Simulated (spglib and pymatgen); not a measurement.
Film: TbCoGe2, Cmcm (No. 63), a = 4.1365 Å, b = 16.4458 Å, c = 4.1194 Å, α = β = γ = 90.00°.

Substrate: AlN, P6₃mc (No. 186), a = b = 3.1286 Å, c = 5.0170 Å, α = β = 90.00°, γ = 120.00°; face (001).

### Question
Find a small coincidence cell for low-index faces of TbCoGe2 on AlN (001), and its misfit.

### Answer
One answer among several that fit: lattice matching after Zur and McGill, cells up to 250 Å², about 3 % in length and 1 % in angle, strain as put on the film; geometry alone, chemistry at the interface ignored.

| film face | film meshes | substrate meshes | area (Å²) | side 1 (Å) | side 2 (Å) | angle (°) | strain 1 (%) | strain 2 (%) |
|---|---|---|---|---|---|---|---|---|
| (100) | 3 | 24 | 203.4 | 12.51 | 16.26 | 90.0 | +1.3 | -1.2 |
| (010) | 12 | 24 | 203.4 | 12.51 | 16.26 | 90.0 | +1.3 | -1.7 |
| (001) | 6 | 24 | 203.4 | 12.51 | 16.26 | 90.0 | +0.8 | -1.2 |
| (110) | 7 | 28 | 237.3 | 8.28 | 28.67 | 90.0 | -2.4 | -0.6 |

AlN: Coordinates from mp-661 of the Materials Project (computed, not measured).

The structure is the DFT-relaxed one (GGA, GGA+U or r2SCAN) of Materials Project entry mp-1079936. By spglib and pymatgen, symprec 0.01 Å.
